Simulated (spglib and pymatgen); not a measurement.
Space group P2₁/c (No. 14); a = 5.559 Å, b = 5.700 Å, c = 9.613 Å, α = γ = 90.00°, β = 125.11°

```tsv
atom	site	symmetry	x	y	z
Li	2a	-1	0.0000	0.0000	0.0000
La	4e	1	0.2391	0.5511	0.2489
Os	2d	-1	0.5000	0.0000	0.5000
O	4e	1	0.2620	0.2850	0.4547
O	4e	1	0.6598	0.4775	0.2434
O	4e	1	0.8293	0.3044	0.0426
```

Task: What layers does a cut along (001) meet, and what is the surface unit cell?

Result: Surface mesh 5.559 Å × 5.700 Å, angle 90.0°, area 31.69 Å². The stacking repeats (up to a lateral shift) every 7.864 Å. Layers (atoms within 0.1 Å grouped), per mesh:

```csv
layer,height (Å),atoms,gap to next (Å)
1,0.01,O2,0.35
2,0.36,Li Os,0.35
3,0.70,O2,1.62
4,2.32,O2 La2,1.62
5,3.94,O2,0.35
6,4.29,Li Os,0.35
7,4.63,O2,1.62
8,6.25,O2 La2,1.62
```

The structure is the DFT-relaxed one (GGA, GGA+U or r2SCAN) of Materials Project entry mp-12451. Worked out with spglib and pymatgen to 0.01 Å.
